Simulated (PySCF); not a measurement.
Gas-phase reaction: In(CH₃)₃ + CH₃NH₂ ⇌ InH + C₄H₁₀ (n-butane) + NH₃

Method: PySCF energies plus ideal-gas RRHO corrections (1 bar). S°(298 K) at PBE0/def2-TZVP differs from the NASA 1993 table for C₄H₁₀ (n-butane) (-9 J/mol/K); whether the harmonic model or the table's entry is off was not settled. † marks an energy on the PBE0/def2-TZVP geometry and frequencies. MP2 and CCSD(T) freeze the core. All species are closed-shell singlets. In: scalar-relativistic def2 core potential, no spin-orbit coupling. Methyl groups turn as free rotors in In(CH₃)₃. InH: computed as isolated molecules; such fragments, hydroxides, amides, oligomers or adducts are transient or little studied in the gas. MP2 isn't extrapolated to the basis-set limit; its ΔH°(298 K) is -33.3 kJ in def2-SVP and -4.8 kJ in def2-TZVPP. CCSD(T) isn't extrapolated to the basis-set limit. The harmonic model lacks anharmonicity and excited electronic states, which grow with temperature; levels with a mode under 35 cm⁻¹ are left out. Internal rotation in CH₃NH₂, C₄H₁₀ (n-butane) is treated as a harmonic vibration of one conformer, which makes the entropy rough. Soft modes under 120 cm⁻¹ make the harmonic entropy rough for In(CH₃)₃.

```csv
level,"ΔE electronic, kJ","ΔH°(298 K), kJ","ΔS°(298 K), J/K","ΔG°(800 K), kJ"
BLYP/def2-TZVP†,-49,-46,89,-115
CCSD(T)/def2-SVP†,-58,-55,89,-124
HF/def2-TZVP†,-64,-61,89,-130
MP2/def2-TZVPP†,-8,-5,89,-74
PBE/def2-TZVP†,-28,-25,89,-94
ωB97M-V/def2-TZVP†,-21,-18,89,-87
ωB97X-V/def2-TZVP†,-17,-14,89,-83
```
ΔH° is lowest at HF/def2-TZVP† and highest at MP2/def2-TZVPP†. No reference value is set beside these.
